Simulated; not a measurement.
# cyclohexane-1,4-diyl with thiolate ends, between Au (111) faces with pyramids

Wanted: the relaxed junction, T(E), conductance and thermopower.

Program: an electronic-structure code. Level of theory: DFT PBE, plane waves, PAW; relaxation of a junction, electrodes held but for their tips, in the first sound run; inputs show where later runs differ. Results are calculated unless marked as measured.

### Step 1. Set-up

The cell holds 80 atoms: 62 Au, 2 S, 6 C and 10 H. Cell: a = 8.825 Å, b = 8.825 Å, c = 30.039 Å, α = 90.0°, β = 90.0°, γ = 60.0°. Electrodes: Au (111) 3x3 face with a four-atom pyramid; the apex atoms were set 8.759 Å apart; the free molecule is SC1CCC(S)CC1. Regions: lower lead, 31 atoms (31 Au); bridge, 18 atoms (2 S, 6 C and 10 H); upper lead, 31 atoms (31 Au). The structure is stacked along c, and the current runs across the ab planes.

### Step 2. Relaxing the junction

The bridge and the electrodes' tips relax, while 54 atoms stay at the lead's spacing, so that the ends still repeat as a lead.

The input, input.yaml:

```yaml
crystal:
  lattice:
    - [8.8246926292, 0.0, 0.0]
    - [4.4123463146, 7.6424079975, 0.0]
    - [0.0, 0.0, 30.0389839892]
  atoms:
    - { symbol: Au, position: [0.722222222, 0.722222222, 0.0] }
    - { symbol: Au, position: [0.722222222, 0.055555556, 0.0] }
    - { symbol: Au, position: [0.722222222, 0.388888889, 0.0] }
    - { symbol: Au, position: [0.055555556, 0.722222222, 0.0] }
    - { symbol: Au, position: [0.055555556, 0.055555556, 0.0] }
    - { symbol: Au, position: [0.055555556, 0.388888889, 0.0] }
    - { symbol: Au, position: [0.388888889, 0.722222222, 0.0] }
    - { symbol: Au, position: [0.388888889, 0.055555556, 0.0] }
    - { symbol: Au, position: [0.388888889, 0.388888889, 0.0] }
    - { symbol: Au, position: [0.833333333, 0.833333333, 0.079955338] }
    - { symbol: Au, position: [0.833333333, 0.166666667, 0.079955338] }
    - { symbol: Au, position: [0.833333333, 0.5, 0.079955338] }
    - { symbol: Au, position: [0.166666667, 0.833333333, 0.079955338] }
    - { symbol: Au, position: [0.166666667, 0.166666667, 0.079955338] }
    - { symbol: Au, position: [0.166666667, 0.5, 0.079955338] }
    - { symbol: Au, position: [0.5, 0.833333333, 0.079955338] }
    - { symbol: Au, position: [0.5, 0.166666667, 0.079955338] }
    - { symbol: Au, position: [0.5, 0.5, 0.079955338] }
    - { symbol: Au, position: [0.944444444, 0.944444444, 0.159910676] }
    - { symbol: Au, position: [0.944444444, 0.277777778, 0.159910676] }
    - { symbol: Au, position: [0.944444444, 0.611111111, 0.159910676] }
    - { symbol: Au, position: [0.277777778, 0.944444444, 0.159910676] }
    - { symbol: Au, position: [0.277777778, 0.277777778, 0.159910676] }
    - { symbol: Au, position: [0.277777778, 0.611111111, 0.159910676] }
    - { symbol: Au, position: [0.611111111, 0.944444444, 0.159910676] }
    - { symbol: Au, position: [0.611111111, 0.277777778, 0.159910676] }
    - { symbol: Au, position: [0.611111111, 0.611111111, 0.159910676] }
    - { symbol: Au, position: [0.388888889, 0.388888889, 0.239866014] }
    - { symbol: Au, position: [0.722222222, 0.388888889, 0.239866014] }
    - { symbol: Au, position: [0.388888889, 0.722222222, 0.239866014] }
    - { symbol: Au, position: [0.5, 0.5, 0.314224479] }
    - { symbol: S, position: [0.284891963, 0.602403936, 0.368966486] }
    - { symbol: C, position: [0.430882393, 0.493089544, 0.415779735] }
    - { symbol: C, position: [0.323104355, 0.521031733, 0.458073391] }
    - { symbol: C, position: [0.441481523, 0.438371873, 0.498599095] }
    - { symbol: C, position: [0.569117135, 0.506911369, 0.504264949] }
    - { symbol: C, position: [0.676895051, 0.478969342, 0.461971277] }
    - { symbol: C, position: [0.55851779, 0.561629289, 0.421445596] }
    - { symbol: S, position: [0.715107816, 0.397596478, 0.551078122] }
    - { symbol: H, position: [0.504702264, 0.352951118, 0.408034604] }
    - { symbol: H, position: [0.238697484, 0.463532344, 0.454226306] }
    - { symbol: H, position: [0.237131644, 0.661306333, 0.464496387] }
    - { symbol: H, position: [0.35936352, 0.467188645, 0.528336834] }
    - { symbol: H, position: [0.513129167, 0.295622492, 0.494422759] }
    - { symbol: H, position: [0.495297518, 0.647049733, 0.512010141] }
    - { symbol: H, position: [0.762867849, 0.338694775, 0.455548241] }
    - { symbol: H, position: [0.761301846, 0.536468828, 0.465818377] }
    - { symbol: H, position: [0.486869998, 0.704378645, 0.425621965] }
    - { symbol: H, position: [0.640635744, 0.532812666, 0.391707856] }
    - { symbol: Au, position: [0.5, 0.5, 0.605820183] }
    - { symbol: Au, position: [0.611111111, 0.611111111, 0.680178648] }
    - { symbol: Au, position: [0.277777778, 0.611111111, 0.680178648] }
    - { symbol: Au, position: [0.611111111, 0.277777778, 0.680178648] }
    - { symbol: Au, position: [0.388888889, 0.388888889, 0.760133986] }
    - { symbol: Au, position: [0.388888889, 0.722222222, 0.760133986] }
    - { symbol: Au, position: [0.388888889, 0.055555556, 0.760133986] }
    - { symbol: Au, position: [0.722222222, 0.388888889, 0.760133986] }
    - { symbol: Au, position: [0.722222222, 0.722222222, 0.760133986] }
    - { symbol: Au, position: [0.722222222, 0.055555556, 0.760133986] }
    - { symbol: Au, position: [0.055555556, 0.388888889, 0.760133986] }
    - { symbol: Au, position: [0.055555556, 0.722222222, 0.760133986] }
    - { symbol: Au, position: [0.055555556, 0.055555556, 0.760133986] }
    - { symbol: Au, position: [0.5, 0.5, 0.840089324] }
    - { symbol: Au, position: [0.5, 0.833333333, 0.840089324] }
    - { symbol: Au, position: [0.5, 0.166666667, 0.840089324] }
    - { symbol: Au, position: [0.833333333, 0.5, 0.840089324] }
    - { symbol: Au, position: [0.833333333, 0.833333333, 0.840089324] }
    - { symbol: Au, position: [0.833333333, 0.166666667, 0.840089324] }
    - { symbol: Au, position: [0.166666667, 0.5, 0.840089324] }
    - { symbol: Au, position: [0.166666667, 0.833333333, 0.840089324] }
    - { symbol: Au, position: [0.166666667, 0.166666667, 0.840089324] }
    - { symbol: Au, position: [0.611111111, 0.611111111, 0.920044662] }
    - { symbol: Au, position: [0.611111111, 0.944444444, 0.920044662] }
    - { symbol: Au, position: [0.611111111, 0.277777778, 0.920044662] }
    - { symbol: Au, position: [0.944444444, 0.611111111, 0.920044662] }
    - { symbol: Au, position: [0.944444444, 0.944444444, 0.920044662] }
    - { symbol: Au, position: [0.944444444, 0.277777778, 0.920044662] }
    - { symbol: Au, position: [0.277777778, 0.611111111, 0.920044662] }
    - { symbol: Au, position: [0.277777778, 0.944444444, 0.920044662] }
    - { symbol: Au, position: [0.277777778, 0.277777778, 0.920044662] }
kpoints:
  mp_grid: { grid: [2, 2, 1] }
scf:
  occupations: { method: fermi_dirac, width: 0.1 }
hamiltonian:
  xc: pbe
relax:
  constraints:
    - { sites: [0, 1, 2, 3, 4, 5, 6, 7, 8, 9, 10, 11, 12, 13, 14, 15, 16, 17, 18, 19, 20, 21, 22, 23, 24, 25, 26, 53, 54, 55, 56, 57, 58, 59, 60, 61, 62, 63, 64, 65, 66, 67, 68, 69, 70, 71, 72, 73, 74, 75, 76, 77, 78, 79] }
  f_tol: 0.05
  max_steps: 35
```

The run is started by

```console
$ dft run input.yaml --threads 16 --pin off --max-ram 61440MiB --backend cuda --events-out ev --progress --plain --runs-dir out --max-vram 78GiB
```

Numbers of over 12 decimals in the logs are rounded to 6 here.

The program printed:

```text
Warning: the atoms were moved onto the symmetric positions of the space group found under crystal.symmetry.tolerance 1.0e-5 (fractional; no operation is sought that the atoms, as they stand in a round, miss by more than twice it, and no atom is moved by as much as it), and the run uses the moved positions. Before a round's move an operation carried an atom to 8.33e-6 Å from where it should land, the largest such dist [...]
Engine: dft, aarch64-unknown-linux-gnu
Pseudopotentials: kind: paw
Pseudopotential: Au, paw, valence charge 19, recommended cutoff 420 eV (normal), Au.paw
Pseudopotential: S, paw, valence charge 6, recommended cutoff 420 eV (normal), S.paw
Pseudopotential: C, paw, valence charge 4, recommended cutoff 420 eV (normal), C.paw
Pseudopotential: H, paw, valence charge 1, recommended cutoff 420 eV (normal), H.paw
Functional definition: PBE
  parameter kappa = 0.804
  parameter beta = 0.066725
  exchange = pbe_x(kappa = kappa, mu = beta*pi^2/3)
  correlation = pbe_c(beta = beta)
device memory: the entry about to start is reckoned to put 25.5 GiB on a device that reports 115.9 GiB free (of which the cap on the GPU budget leaves the run 78.0 GiB)
GPU FFT provider: cuFFT
GPU libraries: cuBLAS 13.8.1, cuFFT 12.4.0, cuSOLVER 12.3.2
GPU matrix products: emulated (plane waves: as basis.precision tells), large ones in fixed point in workspaces of 1.00 GiB
Crystal: 80 atoms, lattice volume = 2025.886 Å³
Basis set: ecut = 420 eV, 39599 PW (Γ), exchange–correlation on 120×120×432 points (8 copies of the dense FFT grid, shifted against one another)
Bands: 735, of which v1, the nominal top of the filled ones, is band 612 counted from 1 (611 counted from 0)
Symmetry: 2 space group operations
Space group: P-1 (ITA 2), of the structure as read, at distance tolerance 1.3e-4 Å
k-points: 4
Non-local potential: Au, projectors of the file, l = 0: 3, l = 1: 2, l = 2: 2, l = 3: 1
Non-local potential: S, projectors of the file, l = 0: 2, l = 1: 2, l = 2: 2
Non-local potential: C, projectors of the file, l = 0: 2, l = 1: 2, l = 2: 1
Non-local potential: H, projectors of the file, l = 0: 2, l = 1: 1
PAW form: soft (Blöchl's): semilocal exchange-correlation on the pseudo side does not see the compensation charge
PAW one-centre angular grid: Au, 590 points (default); XC on 64 Gauss nodes
PAW one-centre angular grid: S, 110 points (default); XC on 64 Gauss nodes
PAW one-centre angular grid: C, 110 points (default); XC on 64 Gauss nodes
PAW one-centre angular grid: H, 110 points (default); XC on 64 Gauss nodes
Initial density: superposition of atomic densities (neutral atoms: chi_scale 0, normalization atom), corrected by the library's trained network
Initial wavefunctions: pseudopotential atomic-orbital guess
GPU buffer pool allocated for 777600 grid points (all kernels)
GPU transforms: local potential and band sums: pruned to the plane-wave sphere, on 60×60×216
Functional: x = pbe(κ = 0.804, μ = 0.219515), c = pbe(β = 0.066725)
SCF iter   1: F=—  HF=-818717.913666 eV  |F-HF|=—  |Δ(HF+E_count)|=         —  Δρ=4.44e-3  dr2=1.53e1  ethr=1.77e-3  ⟨swp⟩=6.0  Hψ=11080  notcnv=0  defer=116
preconditioner: auto → LDOS  [metal: Δε(μ)=0.034 eV  Ē_g=8.847 eV  σ=0.100 eV  W_gap=0.08  n_scr=550 (ndim 8)  ℏωp=22.3 eV  f_vac=0.351  D(μ)=35.61/eV (n_scr^D=214)  β→1.0]
SCF iter   2: F=—  HF=-818717.636321 eV  |F-HF|=—  |Δ(HF+E_count)|=   2.77e-1  Δρ=7.05e-3  dr2=9.08e0  ethr=1.25e-3  ⟨swp⟩=2.0  Hψ=3435  notcnv=0  defer=328
SCF iter   3: F=—  HF=-818717.370788 eV  |F-HF|=—  |Δ(HF+E_count)|=   2.66e-1  Δρ=1.14e-3  dr2=3.06e-1  ethr=7.42e-4  ⟨swp⟩=1.0  Hψ=3384  notcnv=0  defer=330
SCF iter   4: F=—  HF=-818717.376176 eV  |F-HF|=—  |Δ(HF+E_count)|=   5.39e-3  Δρ=5.72e-4  dr2=1.84e-2  ethr=2.50e-5  ⟨swp⟩=2.0  Hψ=3996  notcnv=0  defer=330
SCF iter   5: F=—  HF=-818717.377436 eV  |F-HF|=—  |Δ(HF+E_count)|=   1.26e-3  Δρ=2.57e-4  dr2=5.96e-3  ethr=1.50e-6  ⟨swp⟩=2.0  Hψ=4450  notcnv=0  defer=331
SCF iter   6: F=—  HF=-818717.377124 eV  |F-HF|=—  |Δ(HF+E_count)|=   3.12e-4  Δρ=1.33e-4  dr2=2.83e-3  ethr=4.87e-7  ⟨swp⟩=2.0  Hψ=4005  notcnv=0  defer=331
SCF iter   7: F=—  HF=-818717.376984 eV  |F-HF|=—  |Δ(HF+E_count)|=   1.41e-4  Δρ=5.14e-5  dr2=4.33e-4  ethr=2.31e-7  ⟨swp⟩=1.8  Hψ=2595  notcnv=0  defer=331
SCF iter   8: F=-818717.376955 eV  HF=-818717.376961 eV  |F-HF|=5.73e-6  |Δ(HF+E_count)|=   2.28e-5  Δρ=1.14e-5  dr2=6.68e-6  ethr=5.11e-9  ⟨swp⟩=3.0  Hψ=9633  notcnv=0
SCF 1 converged in 8 iterations: F = -818717.376955 eV  dr2 = 6.68e-6
  greatest PAW one-centre occupation: 1.000 electrons in one spin orbital (limit 2), on the Au atom at site 58 (counted from 0), in its partial waves of l = 0
relax step   1: F+E_penalty+E_count = -818717.37695524 eV  Δ(F+E_penalty+E_count) = +0.000e0 eV  max|allowed force component| = 9.821e-1 eV/Å  Δτ_max = 0.0000 Å  (8 SCF iters, dr2 threshold 6.25e-5 eV, accepted)
device memory: the entry about to start is reckoned to put 23.7 GiB (of the 25.5 GiB reckoned in all, the device holds 1.7 GiB already) on a device that reports 114.1 GiB free (of which the cap on the GPU budget leaves the run 76.2 GiB)
GPU FFT provider: cuFFT
GPU libraries: cuBLAS 13.8.1, cuFFT 12.4.0, cuSOLVER 12.3.2
GPU matrix products: emulated (plane waves: as basis.precision tells), large ones in fixed point in workspaces of 1.00 GiB
Initial density: handed on by an earlier stage of this run
Initial wavefunctions: those handed on with the density
GPU buffer pool allocated for 777600 grid points (all kernels)
GPU transforms: local potential and band sums: pruned to the plane-wave sphere, on 60×60×216
iter 1 solved again at ethr=4.35e-5 eV; its pass at ethr=3.10e-3 eV (dr2=5.32e-1 eV) is discarded
SCF iter   1: F=—  HF=-818718.183155 eV  |F-HF|=—  |Δ(HF+E_count)|=         —  Δρ=4.89e-3  dr2=4.77e-1  ethr=4.35e-5  ⟨swp⟩=2.0  Hψ=10969  notcnv=0  defer=318
preconditioner: auto → LDOS  [metal: Δε(μ)=0.029 eV  Ē_g=9.072 eV  σ=0.100 eV  W_gap=0.07  n_scr=550 (ndim 8)  ℏωp=22.3 eV  f_vac=0.355  D(μ)=29.92/eV (n_scr^D=134)  β→1.0]
SCF iter   2: F=—  HF=-818718.181825 eV  |F-HF|=—  |Δ(HF+E_count)|=   1.33e-3  Δρ=2.77e-3  dr2=2.78e-1  ethr=3.89e-5  ⟨swp⟩=2.8  Hψ=5081  notcnv=0  defer=318
SCF iter   3: F=—  HF=-818718.120564 eV  |F-HF|=—  |Δ(HF+E_count)|=   6.13e-2  Δρ=7.42e-4  dr2=2.62e-2  ethr=2.27e-5  ⟨swp⟩=2.2  Hψ=5123  notcnv=0  defer=318
SCF iter   4: F=—  HF=-818718.114471 eV  |F-HF|=—  |Δ(HF+E_count)|=   6.09e-3  Δρ=1.96e-4  dr2=1.17e-3  ethr=2.14e-6  ⟨swp⟩=2.5  Hψ=4535  notcnv=0  defer=325
[...]
Σ components = -818718.375596   (vs F -818718.375596, Δ=0.00e0)
--- Forces (eV/Å), atoms counted from 1 ---
  atom   1  Au     0.02215929     0.00986919     0.01594865
  atom   2  Au     0.00263782    -0.02435248     0.01340713
  atom   3  Au     0.01648157    -0.00960518     0.04213564
  atom   4  Au    -0.01965635     0.01123816     0.02444167
  atom   5  Au     0.00457306     0.00464228     0.03343600
  atom   6  Au    -0.00158479    -0.00680262     0.03604484
  atom   7  Au    -0.00858935     0.01764835     0.04577736
  atom   8  Au    -0.01054382     0.00570954     0.02113704
  atom   9  Au    -0.01993540    -0.00119877     0.04550015
  atom  10  Au    -0.01189661     0.00762199    -0.10602501
  atom  11  Au    -0.05584169     0.03928161    -0.13819221
  atom  12  Au    -0.06234085     0.02845937    -0.13695504
  atom  13  Au     0.01131902    -0.05648796    -0.17838270
  atom  14  Au     0.02606095    -0.01738266     0.05352287
  atom  15  Au     0.05456113     0.01985269    -0.17534716
  atom  16  Au     0.00446183    -0.04665105    -0.18287233
  atom  17  Au     0.04358960     0.01842359    -0.18255992
  atom  18  Au     0.00195011    -0.00040035    -0.26750736
  atom  19  Au    -0.04908691    -0.02738414     0.00540438
  atom  20  Au     0.07281312    -0.04416041     0.34598095
  atom  21  Au    -0.00064302     0.05736206     0.00504874
  atom  22  Au    -0.03436843     0.35023715     0.13614495
  atom  23  Au    -0.33906904    -0.16015860     0.10584473
  atom  24  Au    -0.50192740     0.29139344    -0.06009529
  atom  25  Au     0.06827983    -0.03748861     0.02002163
  atom  26  Au     0.11998150    -0.59897351    -0.18442318
  atom  27  Au     0.58237213     0.20286422    -0.20305684
  atom  28  Au     0.00226046     0.00401406     0.00296884
  atom  29  Au     0.00430097    -0.00200207    -0.00247800
  atom  30  Au    -0.00294196    -0.00250927     0.00109085
  atom  31  Au    -0.00778109    -0.00012658    -0.00377072
  atom  32  S      0.00604679    -0.00053967     0.00107298
  atom  33  C      0.01876684    -0.00807719    -0.01114800
  atom  34  C     -0.00117548    -0.00073435     0.00734502
  atom  35  C      0.00662105     0.00550790    -0.00341952
  atom  36  C     -0.01876684     0.00807719     0.01114800
  atom  37  C      0.00117548     0.00073435    -0.00734502
  atom  38  C     -0.00662105    -0.00550790     0.00341952
  atom  39  S     -0.00604679     0.00053967    -0.00107298
  atom  40  H     -0.00006854     0.01483528    -0.00085341
[...]
atom  69  Au     0.06234085    -0.02845937     0.13695504
  atom  70  Au     0.05584169    -0.03928161     0.13819221
  atom  71  Au     0.01189661    -0.00762199     0.10602501
  atom  72  Au     0.01993540     0.00119877    -0.04550015
  atom  73  Au     0.01054382    -0.00570954    -0.02113704
  atom  74  Au     0.00858935    -0.01764835    -0.04577736
  atom  75  Au     0.00158479     0.00680262    -0.03604484
  atom  76  Au    -0.00457306    -0.00464228    -0.03343600
  atom  77  Au     0.01965635    -0.01123816    -0.02444167
  atom  78  Au    -0.01648157     0.00960518    -0.04213564
  atom  79  Au    -0.00263782     0.02435248    -0.01340713
  atom  80  Au    -0.02215929    -0.00986919    -0.01594865
  max |Σ_I F_I| component: 6.94e-17 eV/Å
--- Relaxed structure (6 steps of the walk, 5 accepted, 0 SCFs on fresh bases) ---
  F+E_penalty+E_count = -818718.37559580 eV   max|allowed force component| = 1.877e-2 eV/Å
  atoms:
    - { symbol: Au, position: [0.722222, 0.722222222, 2.03750000005512e-9] }
    - { symbol: Au, position: [0.722222222, 0.055556, 2.03750000005512e-9] }
    - { symbol: Au, position: [0.722222, 0.388889, 2.03750000005512e-9] }
    - { symbol: Au, position: [0.055556, 0.722222222, 2.03750000005512e-9] }
    - { symbol: Au, position: [0.055556, 0.055556, 2.03750000005512e-9] }
    - { symbol: Au, position: [0.055556, 0.388889, 2.03750000005512e-9] }
    - { symbol: Au, position: [0.388889, 0.722222222, 2.03750000005512e-9] }
    - { symbol: Au, position: [0.388889, 0.055556, 2.03750000005512e-9] }
    - { symbol: Au, position: [0.388889, 0.388889, 2.03750000005512e-9] }
    - { symbol: Au, position: [0.833333333, 0.833333, 0.079955] }
    - { symbol: Au, position: [0.833333, 0.166667, 0.079955] }
    - { symbol: Au, position: [0.833333, 0.500000, 0.079955] }
    - { symbol: Au, position: [0.166667, 0.833333, 0.079955] }
    - { symbol: Au, position: [0.166667, 0.166667, 0.079955] }
    - { symbol: Au, position: [0.166667, 0.500000, 0.079955] }
    - { symbol: Au, position: [0.500000, 0.833333, 0.079955] }
    - { symbol: Au, position: [0.5, 0.166667, 0.079955] }
    - { symbol: Au, position: [0.500000, 0.500000, 0.079955] }
    - { symbol: Au, position: [0.944444444, 0.944444, 0.159911] }
    - { symbol: Au, position: [0.944444, 0.277777778, 0.159911] }
    - { symbol: Au, position: [0.944444, 0.611111111, 0.159911] }
    - { symbol: Au, position: [0.277778, 0.944444, 0.159911] }
    - { symbol: Au, position: [0.277778, 0.277777778, 0.159911] }
    - { symbol: Au, position: [0.277778, 0.611111111, 0.159911] }
    - { symbol: Au, position: [0.611111, 0.944444, 0.159911] }
    - { symbol: Au, position: [0.611111, 0.277777778, 0.159911] }
    - { symbol: Au, position: [0.611111111, 0.611111111, 0.159911] }
    - { symbol: Au, position: [0.390518, 0.377205, 0.232754] }
    - { symbol: Au, position: [0.709513, 0.395734, 0.235641] }
    - { symbol: Au, position: [0.391302, 0.730718, 0.232878] }
    - { symbol: Au, position: [0.466486, 0.513583, 0.303703] }
    - { symbol: S, position: [0.298673, 0.593008, 0.366345] }
    - { symbol: C, position: [0.442539, 0.488239, 0.414465] }
    - { symbol: C, position: [0.323233, 0.522379, 0.454873] }
    - { symbol: C, position: [0.431079, 0.443346, 0.497376] }
    - { symbol: C, position: [0.557461, 0.511761, 0.505579] }
    - { symbol: C, position: [0.676767, 0.477621, 0.465172] }
    - { symbol: C, position: [0.568921, 0.556654, 0.422668] }
    - { symbol: S, position: [0.701327, 0.406992, 0.553699] }
    - { symbol: H, position: [0.517199, 0.346508, 0.408004] }
    - { symbol: H, position: [0.236995, 0.467861, 0.449011] }
    - { symbol: H, position: [0.237885, 0.664809, 0.459009] }
    - { symbol: H, position: [0.343272, 0.473501, 0.526109] }
    - { symbol: H, position: [0.507047, 0.299648, 0.494648] }
    - { symbol: H, position: [0.482801, 0.653492, 0.512040] }
    - { symbol: H, position: [0.762115, 0.335191, 0.461036] }
    - { symbol: H, position: [0.763005, 0.532139, 0.471033] }
    - { symbol: H, position: [0.492953, 0.700352, 0.425396] }
    - { symbol: H, position: [0.656728, 0.526499, 0.393936] }
    - { symbol: Au, position: [0.533514, 0.486417, 0.616342] }
    - { symbol: Au, position: [0.609482, 0.622795, 0.687291] }
    - { symbol: Au, position: [0.290487, 0.604266, 0.684404] }
    - { symbol: Au, position: [0.608698, 0.269282, 0.687167] }
    - { symbol: Au, position: [0.388889, 0.388889, 0.760134] }
    - { symbol: Au, position: [0.388889, 0.722222222, 0.760134] }
    - { symbol: Au, position: [0.388889, 0.055556, 0.760134] }
    - { symbol: Au, position: [0.722222, 0.388889, 0.760134] }
    - { symbol: Au, position: [0.722222, 0.722222222, 0.760134] }
[...]
- { symbol: Au, position: [0.166667, 0.500000, 0.840089] }
    - { symbol: Au, position: [0.166667, 0.833333, 0.840089] }
    - { symbol: Au, position: [0.166667, 0.166667, 0.840089] }
    - { symbol: Au, position: [0.611111111, 0.611111111, 0.920045] }
    - { symbol: Au, position: [0.611111, 0.944444, 0.920045] }
    - { symbol: Au, position: [0.611111, 0.277777778, 0.920045] }
    - { symbol: Au, position: [0.944444, 0.611111111, 0.920045] }
    - { symbol: Au, position: [0.944444444, 0.944444, 0.920045] }
    - { symbol: Au, position: [0.944444, 0.277777778, 0.920045] }
    - { symbol: Au, position: [0.277778, 0.611111111, 0.920045] }
    - { symbol: Au, position: [0.277778, 0.944444, 0.920045] }
    - { symbol: Au, position: [0.277778, 0.277777778, 0.920045] }
[key lines of the parts left out:]
SCF converged after 6 iterations
Free energy (F): -818718.375596 eV
Fermi energy:    8.844102 eV
```

Wall time 11 s (1 × NVIDIA GB200 with 16 threads of Arm Neoverse V2, shared host); peak memory 1.8 GiB; 32 s of CPU time.

(Continued in part 2 of 3.)

[Logs are printed without paths, hosts, clocks, repeated set-up lines and the standing remarks that a program may print on its own settings, such as how far it seeks lower states.]

[Hosts, paths, dates, database ids (printed as entryN), source tags and the programs' standing remarks are cut or masked in the printed files.]
